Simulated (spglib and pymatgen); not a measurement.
Space group R-3m, hexagonal axes (No. 166); a = b = 10.6334 Å, c = 12.0141 Å, α = β = 90.00°, γ = 120.00°

```
atom  site  symmetry       x       y       z
----  ----  --------  ------  ------  ------
Cs      9e      .2/m  0.0000  0.5000  0.0000
B      18h        .m  0.1115  0.0558  0.1121
B      18h        .m  0.0903  0.1805  0.0265
H      18h        .m  0.1915  0.0958  0.1913
H      18h        .m  0.1546  0.3091  0.0462
Br      3b       -3m  0.0000  0.0000  0.5000
```

Question: Which lines does a powder of this crystal give with Ag Kα radiation (λ = 0.560885 Å)?

Answer: Simulated powder pattern, Ag Kα, λ = 0.560885 Å (kinematic, ideal powder, no thermal factors, no anomalous dispersion; the 30 strongest lines at most, above 1 %, up to 2θ = 30°):

| 2θ (°) | d (Å) | I/Imax (%) | hkl |
|---|---|---|---|
| 4.40 | 7.309 | 28 | (1 0 -1 1) |
| 7.48 | 4.299 | 71 | (0 2 -2 1) |
| 8.03 | 4.005 | 20 | (0003) |
| 8.80 | 3.654 | 100 | (2 0 -2 2) |
| 9.62 | 3.343 | 32 | (2 1 -3 1) |
| 10.06 | 3.199 | 32 | (1 1 -2 3) |
| 12.11 | 2.658 | 43 | (2 2 -4 0) |
| 12.80 | 2.516 | 38 | (0 2 -2 4) |
| 12.89 | 2.498 | 20 | (1 3 -4 1) |
| 13.22 | 2.436 | 17 | (3 0 -3 3)+(0 3 -3 3) |
| 14.25 | 2.261 | 11 | (4 0 -4 1) |
| 14.55 | 2.215 | 23 | (2 2 -4 3) |
| 14.99 | 2.150 | 21 | (0 4 -4 2) |
| 15.13 | 2.130 | 7.8 | (2 0 -2 5) |
| 15.49 | 2.081 | 9.2 | (3 2 -5 1) |
| 16.31 | 1.977 | 8.6 | (1 2 -3 5) |
| 17.66 | 1.827 | 14 | (4 0 -4 4) |
| 17.97 | 1.796 | 13 | (1 4 -5 3)+(4 1 -5 3) |
| 18.44 | 1.750 | 7.9 | (3 1 -4 5) |
| 18.74 | 1.722 | 11 | (2 4 -6 1) |
| 19.32 | 1.672 | 27 | (4 2 -6 2) |
| 20.20 | 1.599 | 21 | (2 2 -4 6) |
| 21.06 | 1.535 | 8.4 | (6 0 -6 0) |
| 21.47 | 1.506 | 20 | (2 4 -6 4) |
| 22.66 | 1.428 | 7.8 | (2 0 -2 8) |
| 24.36 | 1.329 | 7.5 | (4 4 -8 0) |
| 25.95 | 1.249 | 9.2 | (2 6 -8 2) |
| 26.62 | 1.218 | 9.6 | (0 6 -6 6)+(6 0 -6 6) |
| 27.61 | 1.175 | 9.4 | (6 2 -8 4) |
| 29.34 | 1.107 | 7.6 | (4 4 -8 6) |

Coordinates from mp-542819 of the Materials Project (computed, not measured). Analysis: spglib and pymatgen, 0.01 Å.
